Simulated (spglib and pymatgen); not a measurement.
# EuPPd in P6₃/mmc

```cif
data_Eu2P2Pd2
_chemical_formula_sum 'Eu2 P2 Pd2'
_space_group_name_H-M_alt 'P63/mmc'
_space_group_IT_number 194
_space_group_name_Hall '-P 6c 2c'
_cell_length_a 4.14334
_cell_length_b 4.14334
_cell_length_c 8.38383
_cell_angle_alpha 90.000
_cell_angle_beta 90.000
_cell_angle_gamma 120.000
loop_
_atom_site_label
_atom_site_type_symbol
_atom_site_symmetry_multiplicity
_atom_site_Wyckoff_symbol
_atom_site_fract_x
_atom_site_fract_y
_atom_site_fract_z
_atom_site_occupancy
Eu1 Eu 2 a 0.00000 0.00000 0.00000 1
P1 P 2 d 0.66667 0.33333 0.25000 1
Pd1 Pd 2 c 0.33333 0.66667 0.25000 1
```

### Question
Decompose the zone-centre vibrations into irreducible representations and say which are IR or Raman active.

### Answer
Point group 6/mmm, 6 atoms in the primitive cell, 18 modes. Γ = 2B1g + 2E2g + 3A2u + B2u + 3E1u + E2u. Acoustic: A2u + E1u. IR active: 2A2u + 2E1u. Raman active: 2E2g. Silent: 2B1g + B2u + E2u. (Labels as in phonopy's character tables, standard setting.)

Structure: Materials Project mp-20706, relaxed with DFT. By spglib and pymatgen, symprec 0.01 Å.
